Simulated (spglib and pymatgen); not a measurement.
The cell below is in an arbitrary setting: basis, origin, orientation and order of atoms are not standard.

```
CELL_PARAMETERS angstrom
      0.00000     0.00000     8.60435
      6.95728     0.00000     8.60435
      3.47864     5.65040     0.00000
ATOMIC_POSITIONS crystal
  Ca 0.84868 0.31922 0.13099
  Ca 0.72972 0.93818 0.89307
  F  0.01869 0.64921 0.82035
  F  0.00785 0.92590 0.91763
  F  0.36803 0.29987 0.82035
  F  0.68806 0.97984 0.22715
  F  0.47615 0.92590 0.91763
  F  0.10546 0.56244 0.22715
  F  0.57055 0.33150 0.10643
  F  0.21037 0.95753 0.20371
  F  0.05155 0.11635 0.53673
  F  0.89034 0.27756 0.79691
  F  0.52685 0.14105 0.48733
  F  0.47294 0.69496 0.79691
  F  0.10225 0.33150 0.10643
  F  0.55971 0.60819 0.20371
  Hf 0.23226 0.93564 0.89815
  Hf 0.34614 0.32176 0.12591
  Tl 0.78920 0.62870 0.51203
  Tl 0.28920 0.62870 0.51203
```

Find the space group, the conventional cell and the occupied Wyckoff positions.

Orthorhombic, point group mmm, Pearson symbol oS40; the primitive cell holds 20 atoms. Sites, in one of the equivalent choices of origin:

Space group Cmcm (No. 63); a = 6.9573 Å, b = 11.3008 Å, c = 8.6044 Å, α = β = γ = 90.00°

| atom | site | symmetry | x | y | z |
|---|---|---|---|---|---|
| Ca | 4c | m2m | 0.0000 | 0.3095 | 0.2500 |
| Hf | 4c | m2m | 0.0000 | 0.6931 | 0.2500 |
| Tl | 4a | 2/m.. | 0.0000 | 0.0000 | 0.0000 |
| F | 8g | ..m | 0.2087 | 0.1424 | 0.2500 |
| F | 4c | m2m | 0.0000 | 0.5124 | 0.2500 |
| F | 8f | m.. | 0.0000 | 0.7028 | 0.0158 |
| F | 8g | ..m | 0.3253 | 0.3458 | 0.2500 |

Structure: Materials Project mp-1213969, relaxed with DFT. (spglib and pymatgen; tolerance 0.01 Å.)
